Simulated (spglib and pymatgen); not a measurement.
Space group P3m1 (No. 156); a = b = 3.2461 Å, c = 35.6044 Å, α = β = 90.00°, γ = 120.00°

```
atom  site  symmetry       x       y       z
----  ----  --------  ------  ------  ------
Mo      1a       3m.  0.0000  0.0000  0.0942
W       1a       3m.  0.0000  0.0000  0.4698
W       1b       3m.  0.3333  0.6667  0.2813
W       1b       3m.  0.3333  0.6667  0.6576
Se      1b       3m.  0.3333  0.6667  0.0470
Se      1b       3m.  0.3333  0.6667  0.4223
Se      1b       3m.  0.3333  0.6667  0.1414
Se      1b       3m.  0.3333  0.6667  0.5173
S       1a       3m.  0.0000  0.0000  0.3246
S       1a       3m.  0.0000  0.0000  0.7008
S       1a       3m.  0.0000  0.0000  0.2381
S       1a       3m.  0.0000  0.0000  0.6144
```

Task: Do the factor-group analysis of the Γ-point phonons.

Result: Point group 3m, 12 atoms in the primitive cell, 36 modes. Γ = 12A1 + 12E. Acoustic: A1 + E. IR active: 11A1 + 11E. Raman active: 11A1 + 11E. Silent: none. (Labels as in phonopy's character tables, standard setting.)

The structure is the DFT-relaxed one (GGA, GGA+U or r2SCAN) of Materials Project entry mp-1030566. By spglib and pymatgen, symprec 0.01 Å.
